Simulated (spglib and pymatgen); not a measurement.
**DyLu₃: one structure**

DyLu3: hexagonal, a = 7.0990 Å, b = 7.0990 Å, c = 5.4741 Å, α = 90.00°, β = 90.00°, γ = 120.00°.

Q: Give the spacings of the planes (-1 -1 2) and (120) and the angle between them.

A: d(-1 -1 2) = 2.167 Å, d(120) = 2.324 Å, angle between normals 126.8°; both lie in the zone [-4 2 -1].

Q: Give the spacings of the planes (3 -2 2) and (013) and the angle between them.

A: d(3 -2 2) = 1.771 Å, d(013) = 1.749 Å, angle between normals 54.6°; both lie in the zone [-8 -9 3].

Q: Give the spacings of the planes (221) and (3 2 -1) and the angle between them.

A: d(221) = 1.688 Å, d(3 2 -1) = 1.366 Å, angle between normals 33.1°; both lie in the zone [-4 5 -2].

Coordinates from mp-1183846 of the Materials Project (computed, not measured). Analysis: spglib and pymatgen, 0.01 Å.
